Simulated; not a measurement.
A self-consistent single point of ZnS (P3m1, 4 atoms in the cell) with the unnamed code.

Method: PBEsol, default PAW files made with PBE (plane waves; the unnamed code).

The change in words: lattice scaled by 0.98; kpoints.mp_grid.grid: 8 8 4 → 5 5 3. Reference geometry:
```
ZnS
1.0
    1.90045    -3.29168     0.00000
    1.90045     3.29168     0.00000
    0.00000     0.00000     6.22870
Zn S
2 2
Direct
  0.66667   0.33333   0.50803
  0.33333   0.66667   0.00000
  0.66667   0.33333   0.87500
  0.33333   0.66667   0.37500
```

Reference input (self-consistent single point, DFT, PBEsol, plane waves, default PAW files made with PBE): basis.ecutwfc = 420 eV; kpoints.mp_grid.grid = 8 8 4; hamiltonian.xc = pbesol; hamiltonian.pseudopotentials = {kind: paw} (the program's default PAW files); scf.occupations.method = fermi_dirac; scf.occupations.width = 0.02 eV. This run's input differs from it in these lines:

Input for the unnamed code:
```diff
@@ -3,5 +3,5 @@
   lattice:
-    - [1.90045000, -3.29167600, 0.00000000]
-    - [1.90045000, 3.29167600, 0.00000000]
-    - [0.00000000, 0.00000000, 6.22870000]
+    - [1.86244100, -3.22584200, 0.00000000]
+    - [1.86244100, 3.22584200, 0.00000000]
+    - [0.00000000, 0.00000000, 6.10412600]
   atoms:
@@ -15,3 +15,3 @@
   mp_grid:
-    grid: [8, 8, 4]
+    grid: [5, 5, 3]
 hamiltonian:
```

The program printed (abridged):

```
SCF iter   1: F=—  HF=-8334.806645 eV  |F-HF|=—  |Δ(HF+E_count)|=         —  Δρ=5.37e-3  dr2=2.17e-2  ethr=1.77e-3  ⟨swp⟩=6.3  Hψ=1300  notcnv=0
all-band conjugate gradients solve this SCF's bands
preconditioner: auto → Resta (q_TF=auto, 2.423 Å⁻¹)
SCF iter   2: F=—  HF=-8334.801291 eV  |F-HF|=—  |Δ(HF+E_count)|=   5.35e-3  Δρ=1.95e-3  dr2=4.61e-3  ethr=6.03e-5  ⟨swp⟩=2.0  Hψ=588  notcnv=0
   [... lines left out ...]
SCF iter   5: F=—  HF=-8334.799975 eV  |F-HF|=—  |Δ(HF+E_count)|=   9.65e-6  Δρ=7.87e-5  dr2=7.21e-6  ethr=2.34e-7  ⟨swp⟩=2.9  Hψ=487  notcnv=0
SCF iter   6: F=—  HF=-8334.799979 eV  |F-HF|=—  |Δ(HF+E_count)|=   4.25e-6  Δρ=4.11e-5  dr2=9.00e-7  ethr=2.00e-8  ⟨swp⟩=2.0  Hψ=480  notcnv=0
SCF iter   7: F=—  HF=-8334.799980 eV  |F-HF|=—  |Δ(HF+E_count)|=   8.58e-7  Δρ=3.33e-5  dr2=4.88e-7  ethr=2.50e-9  ⟨swp⟩=2.0  Hψ=460  notcnv=0
SCF iter   8: F=-8334.799980 eV  HF=-8334.799980 eV  |F-HF|=5.00e-8  |Δ(HF+E_count)|=   2.41e-7  Δρ=6.96e-6  dr2=3.30e-8  ethr=2.78e-10  ⟨swp⟩=3.0  Hψ=1166  notcnv=0
SCF 1 converged in 8 iterations: F = -8334.799980 eV  dr2 = 3.30e-8
Free energy (F): -8334.799980 eV
Internal energy: -8334.799980 eV  (E = F + TS)
E sigma→0 (E₀):  -8334.799980 eV
Fermi energy:    7.897189 eV
--- Forces (eV/Å), atoms counted from 1 ---
  atom   1  Zn    -0.00000000     0.00000000    -0.44305885
  atom   2  Zn    -0.00000000    -0.00000000     0.13018498
  atom   3  S      0.00000000     0.00000000     0.25144756
  atom   4  S      0.00000000     0.00000000     0.06143436
--- Stress (GPa, compression-positive) ---
        3.720502       0.000000       0.000000
        0.000000       3.720502       0.000000
        0.000000       0.000000       5.246795
  P = ⅓ Tr σ = 4.2293 GPa (42.293 kbar)
  The stress holds the Pulay correction. Without it, at fixed plane waves, as pw.x and ABINIT print it: P = 4.1563 GPa
```

The run converged in 8 iterations. Against the reference run the free energy goes up by 14.5 meV/atom, the pressure goes from -0.99 to 4.23 GPa, the largest force goes from 0.395 to 0.443 eV/Å and the gap on the mesh goes from 2.077 to 2.350 eV.

The starting cell has typed, rounded lattice constants, without a prior relaxation at this level. Its lattice was rescaled by up to half a per cent. One atom was moved a little off its site on purpose. For this run, on top of that: lattice scaled by 0.98. With a pressure of about 4 GPa the cell is away from its equilibrium volume at this level. The unnamed code's pressure includes its estimate of the finite-basis (Pulay) stress.
